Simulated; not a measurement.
Worked example: self-consistent single point of Hf₃N₄ (Fd-3m, 14 atoms in the cell) in the unnamed code.

Computed with PBEsol-D3BJ, default PAW files made with PBE (plane waves; the unnamed code).

```yaml
crystal:
  lattice:
    - [0.00000, 4.45314, 4.45314]
    - [4.45314, 0.00000, 4.45314]
    - [4.45314, 4.45314, 0.00000]
  atoms:
    - { symbol: Hf, position: [0.12500, 0.12500, 0.12500] }
    - { symbol: Hf, position: [0.62500, 0.12500, 0.12500] }
    - { symbol: Hf, position: [0.12500, 0.62500, 0.12500] }
    - { symbol: Hf, position: [0.12500, 0.12500, 0.62500] }
    - { symbol: Hf, position: [0.75000, 0.75000, 0.75000] }
    - { symbol: Hf, position: [0.50000, 0.50000, 0.50000] }
    - { symbol: N, position: [0.36260, 0.36260, 0.36260] }
    - { symbol: N, position: [0.91220, 0.36260, 0.36260] }
    - { symbol: N, position: [0.36260, 0.91220, 0.36260] }
    - { symbol: N, position: [0.36260, 0.36260, 0.91220] }
    - { symbol: N, position: [0.88740, 0.88740, 0.88740] }
    - { symbol: N, position: [0.33780, 0.88740, 0.88740] }
    - { symbol: N, position: [0.88740, 0.33780, 0.88740] }
    - { symbol: N, position: [0.88740, 0.88740, 0.33780] }
```

Reference input (self-consistent single point, DFT, r2SCAN, plane waves, default PAW files made with PBE): basis.ecutwfc = 36.7 Ry; kpoints.mp_grid.grid = 5 5 5; hamiltonian.xc = r2scan; hamiltonian.pseudopotentials = {kind: paw} (the program's default PAW files); scf.occupations.method = gaussian; scf.occupations.width = 0.02 Ry. This run's input differs from it in these lines:

Input for the unnamed code:
```diff
@@ -21,3 +21,3 @@
 basis:
-  ecutwfc: 36.7 Ry
+  ecutwfc: 30.9 Ry
 kpoints:
@@ -25,3 +25,4 @@
 hamiltonian:
-  xc: r2scan
+  xc: pbesol
+  dispersion: d3bj
   pseudopotentials: { kind: paw }
```

Output (repeated stretches shortened):

```
SCF iter   1: F=—  HF=-96642.917751 eV  |F-HF|=—  |Δ(HF+E_count)|=         —  Δρ=9.71e-3  dr2=1.72e-1  ethr=1.77e-3  ⟨swp⟩=4.9  Hψ=3504  notcnv=0
all-band conjugate gradients solve this SCF's bands
preconditioner: auto → Resta (q_TF=auto, 2.776 Å⁻¹)
SCF iter   2: F=—  HF=-96642.878424 eV  |F-HF|=—  |Δ(HF+E_count)|=   3.93e-2  Δρ=1.88e-3  dr2=2.98e-3  ethr=8.75e-5  ⟨swp⟩=2.0  Hψ=1914  notcnv=0
   [... lines left out ...]
SCF iter   5: F=—  HF=-96642.878806 eV  |F-HF|=—  |Δ(HF+E_count)|=   1.41e-4  Δρ=1.00e-4  dr2=1.01e-5  ethr=7.04e-8  ⟨swp⟩=2.6  Hψ=2017  notcnv=0
SCF iter   6: F=—  HF=-96642.879030 eV  |F-HF|=—  |Δ(HF+E_count)|=   2.24e-4  Δρ=1.88e-5  dr2=5.62e-7  ethr=5.13e-9  ⟨swp⟩=2.0  Hψ=2008  notcnv=0
SCF iter   7: F=—  HF=-96642.879031 eV  |F-HF|=—  |Δ(HF+E_count)|=   1.17e-7  Δρ=8.31e-6  dr2=1.29e-7  ethr=5.10e-11  ⟨swp⟩=10.0  Hψ=5612  notcnv=0
SCF iter   8: F=-96642.879030 eV  HF=-96642.879030 eV  |F-HF|=7.96e-9  |Δ(HF+E_count)|=   1.01e-7  Δρ=3.32e-6  dr2=1.21e-8  ethr=5.10e-11  ⟨swp⟩=5.0  Hψ=4236  notcnv=0
SCF 1 converged in 8 iterations: F = -96642.879030 eV  dr2 = 1.21e-8
Free energy (F): -96642.879030 eV
Internal energy: -96642.877340 eV  (E = F + TS)
E sigma→0 (E₀):  -96642.878185 eV
Entropy (-TS):   -0.001690 eV (-0.121 meV/atom)
Fermi energy:    17.374518 eV
--- Forces (eV/Å), atoms counted from 1 ---
  atom   1  Hf    -0.00000000     0.00000000     0.00000000
  atom   2  Hf     0.00000000    -0.00000000     0.00000000
  atom   3  Hf     0.00000000     0.00000000     0.00000000
  atom   4  Hf     0.00000000     0.00000000    -0.00000000
  atom   5  Hf     0.00000000    -0.00000000    -0.00000000
  atom   6  Hf    -0.00000000     0.00000000     0.00000000
  atom   7  N      1.45866642     1.45866642     1.45866642
  atom   8  N      1.45866642    -1.45866642    -1.45866642
   [... lines left out ...]
  atom  14  N      1.45866642     1.45866642    -1.45866642
--- Stress (GPa, compression-positive) ---
        6.262435      -0.000000       0.000000
        0.000000       6.262435      -0.000000
        0.000000      -0.000000       6.262435
  P = ⅓ Tr σ = 6.2624 GPa (62.624 kbar)
  The stress holds the Pulay correction. Without it, at fixed plane waves, as pw.x and ABINIT print it: P = 5.7279 GPa
```

The run converged in 8 iterations. Against the reference run the pressure goes from 13.66 to 6.26 GPa and the largest force goes from 2.711 to 2.526 eV/Å.

The starting cell was generated: these elements placed on a structure prototype, without a prior relaxation; it need not be a known phase or ordering of this composition. Its lattice was rescaled by a random factor within 2.5 % of one. With a pressure of about 6 GPa the cell is away from its equilibrium volume at this level. Forces in this geometry exceed 1 eV/Å. The unnamed code's pressure includes its estimate of the finite-basis (Pulay) stress. Without the estimate this run gives 5.73 GPa.
